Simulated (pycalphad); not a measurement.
An equivalent pycalphad script:

```python
from pycalphad import Database, equilibrium, calculate, variables as v
import numpy as np
db = Database('COST507.tdb')
comps = ['SN', 'ZN', 'VA']
phases = ['BCT_A5', 'HCP_ZN', 'LIQUID']
eq = equilibrium(db, comps, phases, {v.X('ZN'): 0.837, v.T: np.arange(900, 299, -20), v.P: 101325, v.N: 1}, output=['HM', 'SM'])
```

All values are pycalphad results on the COST 507 light-alloy database (1999) (1 atm), not direct measurements. The data set is of 1999 and partly superseded. Phase fractions are per mole of atoms.

Results at three of the temperatures:

```
T = 900.00 K, P = 101325 Pa, N = 1 mol of atoms
G = -54733 J/mol, H = 26721 J/mol, S = 90.50 J/(mol K)  (SER reference)
chemical potentials (J/mol): Sn -72681, Zn -51238
phase             fraction      x(Sn)      x(Zn)
LIQUID              1.0000     0.1630     0.8370
```

```
T = 780.00 K, P = 101325 Pa, N = 1 mol of atoms
G = -44121 J/mol, H = 23156 J/mol, S = 86.25 J/(mol K)  (SER reference)
chemical potentials (J/mol): Sn -58679, Zn -41286
phase             fraction      x(Sn)      x(Zn)
LIQUID              1.0000     0.1630     0.8370
```

```
T = 760.00 K, P = 101325 Pa, N = 1 mol of atoms
G = -42404 J/mol, H = 22562 J/mol, S = 85.48 J/(mol K)  (SER reference)
chemical potentials (J/mol): Sn -56384, Zn -39681
phase             fraction      x(Sn)      x(Zn)
LIQUID              1.0000     0.1630     0.8370
```

Changes of the phase set, refined by bisection:

| T (K) | phases above | phases below |
|---|---|---|
| 648.9 | liquid | hcp (Zn) + liquid |
| 471.7 | hcp (Zn) + liquid | bct (Sn) + hcp (Zn) |
